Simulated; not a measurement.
CuI in P6₃/mmc

Space group P6₃/mmc (No. 194); a = b = 4.2123 Å, c = 6.2221 Å, α = β = 90.00°, γ = 120.00°

```
atom  site  symmetry       x       y       z
----  ----  --------  ------  ------  ------
Cu      2a      -3m.  0.0000  0.0000  0.0000
I       2c      -6m2  0.3333  0.6667  0.2500
```

Question: Expand the sites to the full conventional cell.

Answer: 4 atoms, in fractional coordinates:

```csv
atom,x,y,z
Cu,0.0000,0.0000,0.0000
Cu,0.0000,0.0000,0.5000
I,0.3333,0.6667,0.2500
I,0.6667,0.3333,0.7500
```

The structure was relaxed: PBE, not spin-polarised, no dispersion term. These elements were put into this structure type; it need not be a real phase. By spglib and pymatgen, symprec 0.01 Å.
